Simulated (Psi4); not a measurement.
C₃H₁₂AlN, triplet, at a GFN2-xTB geometry (such geometries of metal compounds can be far from the true shape) (a higher spin typed on purpose: for a closed-shell molecule this is an excited state); Psi4 with PBE0/6-31G.

Here is a job for Psi4.
```
memory 2 GB

molecule mol {
0 3
  Al   -0.036632    0.399157    0.587904
  C    -0.174934    1.833927   -0.980992
  H    -0.303977    1.497880   -2.012858
  H     0.733411    2.440637   -0.928787
  H    -1.014113    2.484441   -0.730987
  C     0.197758   -1.574163    1.356148
  H     1.175687   -1.603762    1.844709
  H     0.125624   -2.430615    0.681155
  H    -0.557191   -1.693892    2.134357
  C    -1.861097   -0.400865   -0.287773
  H    -2.490592    0.441411   -0.540930
  H    -2.330537   -1.022222    0.462775
  H    -1.626197   -0.982257   -1.173036
  N     1.707806   -0.308248   -0.721832
  H     2.364094   -0.907783   -0.235238
  H     2.215803    0.448272   -1.165169
  H     1.259204   -0.856804   -1.450218
}

set basis 6-31g
set reference uks
set cholesky_tolerance 1e-6
set scf_type cd

energy('pbe0')
print_variables()
```

What the program printed (banner, timings and long lists left out):

```
   => Loading Basis Set <=

    Name: 6-31G
    Role: ORBITAL
    Keyword: BASIS

         ---------------------------------------------------------
                                   SCF
               by Justin Turney, Rob Parrish, Andy Simmonett
                          and Daniel G. A. Smith
                              UKS Reference
         ---------------------------------------------------------

  ==> Geometry <==

    Molecular point group: c1
    Full point group: C1

    Geometry (in Angstrom), charge = 0, multiplicity = 3:

       Center              X                  Y                   Z               Mass
    ------------   -----------------  -----------------  -----------------  -----------------
         AL          -0.041286032953     0.370435717679     0.546764027336    26.981538530000
         C           -0.179588032953     1.805205717679    -1.022131972664    12.000000000000
         H           -0.308631032953     1.469158717679    -2.053997972664     1.007825032230
         H            0.728756967047     2.411915717679    -0.969926972664     1.007825032230
         H           -1.018767032953     2.455719717679    -0.772126972664     1.007825032230
         C            0.193103967047    -1.602884282321     1.315008027336    12.000000000000
         H            1.171032967047    -1.632483282321     1.803569027336     1.007825032230
         H            0.120969967047    -2.459336282321     0.640015027336     1.007825032230
         H           -0.561845032953    -1.722613282321     2.093217027336     1.007825032230
         C           -1.865751032953    -0.429586282321    -0.328912972664    12.000000000000
         H           -2.495246032953     0.412689717679    -0.582069972664     1.007825032230
         H           -2.335191032953    -1.050943282321     0.421635027336     1.007825032230
         H           -1.630851032953    -1.010978282321    -1.214175972664     1.007825032230
         N            1.703151967047    -0.336969282321    -0.762971972664    14.003074004430
         H            2.359439967047    -0.936504282321    -0.276377972664     1.007825032230
         H            2.211148967047     0.419550717679    -1.206308972664     1.007825032230
         H            1.254549967047    -0.885525282321    -1.491357972664     1.007825032230

  Running in c1 symmetry.

  Rotational constants: A =      0.11376  B =      0.09534  C =      0.06547 [cm^-1]
  Rotational constants: A =   3410.45748  B =   2858.22154  C =   1962.79140 [MHz]
  Nuclear repulsion =  230.856495643980338

  Charge       = 0
  Multiplicity = 3
  Electrons    = 50
  Nalpha       = 26
  Nbeta        = 24

  ==> Algorithm <==

  SCF Algorithm Type is CD.
  DIIS enabled.
  MOM disabled.
  Fractional occupation disabled.
  Guess Type is SAD.
  Energy threshold   = 1.00e-06
  Density threshold  = 1.00e-06
  Integral threshold = 1.00e-12

  ==> Primary Basis <==

  Basis Set: 6-31G
    Blend: 6-31G
    Number of shells: 51
    Number of basis functions: 73
    Number of Cartesian functions: 73
    Spherical Harmonics?: false
    Max angular momentum: 1

  ==> DFT Potential <==

   => LibXC <=

    Version 7.1.2
    S. Lehtola, C. Steigemann, M. J. T. Oliveira, and M. A. L. Marques,  SoftwareX 7, 1–5 (2018) (10.1016/j.softx.2017.11.002)

   => Composite Functional: PBE0 <=

    PBE0 Hyb-GGA Exchange-Correlation Functional

    C. Adamo and V. Barone,  J. Chem. Phys. 110, 6158 (1999) (10.1063/1.478522)
    M. Ernzerhof and G. E. Scuseria,  J. Chem. Phys. 110, 5029 (1999) (10.1063/1.478401)

    Deriv               =              1
    GGA                 =           TRUE
    Meta                =          FALSE

    Exchange Hybrid     =           TRUE
    MP2 Hybrid          =          FALSE

   => Exchange Functionals <=

    0.7500   Perdew, Burke & Ernzerhof

   => Exact (HF) Exchange <=

    0.2500               HF

   => Correlation Functionals <=

    1.0000   Perdew, Burke & Ernzerhof

   => LibXC Density Thresholds  <==

    XC_HYB_GGA_XC_PBEH:  1.00E-15

   => Molecular Quadrature <=

    Radial Scheme          =       TREUTLER
    Pruning Scheme         =           NONE
    Nuclear Scheme         =       TREUTLER

    Blocking Scheme        =         OCTREE
    BS radius alpha        =              1
    Pruning alpha          =              1
    Radial Points          =             75
    Spherical Points       =            302
    Total Points           =         362781
    Total Blocks           =           2696
    Max Points             =            256
    Max Functions          =             71
    Weights Tolerance      =       1.00E-15

  ==> Integral Setup <==

  ==> CDJK: Cholesky-decomposed J/K Matrices <==

    J tasked:                     Yes
    K tasked:                     Yes
    wK tasked:                     No
    Integrals threads:              1
    Algorithm:                   Core
    Integral Cache:              NONE
    Schwarz Cutoff:             1E-12
    Cholesky tolerance:      1.00E-06
    No. Cholesky vectors:         535

  Minimum eigenvalue in the overlap matrix is 1.0159585545E-02.
  Reciprocal condition number of the overlap matrix is 1.9404210114E-03.
    Using symmetric orthogonalization.

  ==> Pre-Iterations <==

  SCF Guess: Superposition of Atomic Densities via on-the-fly atomic UHF (no occupation information).

   -------------------------
    Irrep   Nso     Nmo
   -------------------------
     A         73      73
   -------------------------
    Total      73      73
   -------------------------

  ==> Iterations <==

                        Total Energy        Delta E     RMS |[F,P]|

   @UKS iter SAD:  -417.06816345657188   -4.17068e+02   0.00000e+00
   @UKS iter   1:  -417.64862720032500   -5.80464e-01   1.41121e-02 ADIIS/DIIS
   @UKS iter   2:  -417.49674323321591    1.51884e-01   1.53865e-02 ADIIS/DIIS
   @UKS iter   3:  -418.20176298595618   -7.05020e-01   9.66872e-04 ADIIS/DIIS
   @UKS iter   4:  -418.20326278885500   -1.49980e-03   6.66431e-04 ADIIS/DIIS
   @UKS iter   5:  -418.20450620796862   -1.24342e-03   8.65451e-05 DIIS
   @UKS iter   6:  -418.20454083663986   -3.46287e-05   3.65586e-05 DIIS
   @UKS iter   7:  -418.20454754254541   -6.70591e-06   2.48240e-05 DIIS
   @UKS iter   8:  -418.20455019382229   -2.65128e-06   3.94537e-06 DIIS
   @UKS iter   9:  -418.20455033414697   -1.40325e-07   9.52854e-07 DIIS
  Energy and wave function converged.

  ==> Post-Iterations <==

   Electrons on quadrature grid:
      Nalpha   =   26.0000751393 ; deviation = 7.514e-05
      Nbeta    =   24.0000868424 ; deviation = 8.684e-05
      Ntotal   =   50.0001619817 ; deviation = 1.620e-04

   @Spin Contamination Metric:   7.337689031E-03
   @S^2 Expected:                2.000000000E+00
   @S^2 Observed:                2.007337689E+00
   @S   Expected:                1.000000000E+00
   @S   Observed:                1.000000000E+00

    Orbital Energies [Eh]
    ---------------------

    Alpha Occupied:

[...]
    Alpha Virtual:

[...]
    Beta Occupied:

[...]
    Beta Virtual:

[...]
      73A      1.431192

    Final Occupation by Irrep:
              A
    DOCC [    24 ]
    SOCC [     2 ]
    NA   [    26 ]
    NB   [    24 ]

  @UKS Final Energy:  -418.20455033414697

   => Energetics <=

    Nuclear Repulsion Energy =            230.8564956439803382
    One-Electron Energy =               -1031.7878464984810307
    Two-Electron Energy =                 417.5459204650524043
    DFT Exchange-Correlation Energy =     -34.8191199446986843
    Empirical Dispersion Energy =           0.0000000000000000
    VV10 Nonlocal Energy =                  0.0000000000000000
    Total Energy =                       -418.2045503341469725

  UHF NO Occupations:
  HONO-2 :   24  A 1.9977268
  HONO-1 :   25  A 1.0000000
  HONO-0 :   26  A 1.0000000
  LUNO+0 :   27  A 0.0022732
  LUNO+1 :   28  A 0.0007648
  LUNO+2 :   29  A 0.0001617
  LUNO+3 :   30  A 0.0001442

Computation Completed

Properties will be evaluated at   0.000000,   0.000000,   0.000000 [a0]

Properties computed using the SCF density matrix

 Multipole Moments:

 ------------------------------------------------------------------------------------
     Multipole            Electronic (a.u.)      Nuclear  (a.u.)        Total (a.u.)
 ------------------------------------------------------------------------------------

 L = 1.  Multiply by 2.5417464519 to convert [e a0] to [Debye]
 Dipole X            :          1.4228486           -0.4397348            0.9831138
 Dipole Y            :          1.9137157           -2.7137584           -0.8000428
 Dipole Z            :          2.5637401           -3.8871659           -1.3234259
 Magnitude           :                                                    1.8324948

 ------------------------------------------------------------------------------------

  Variable Map:
  ----------------------------------------------------------------------------
[...]
  Array Variable Map:
  ----------------------------------------------------------------------------
[...]
[...]
```
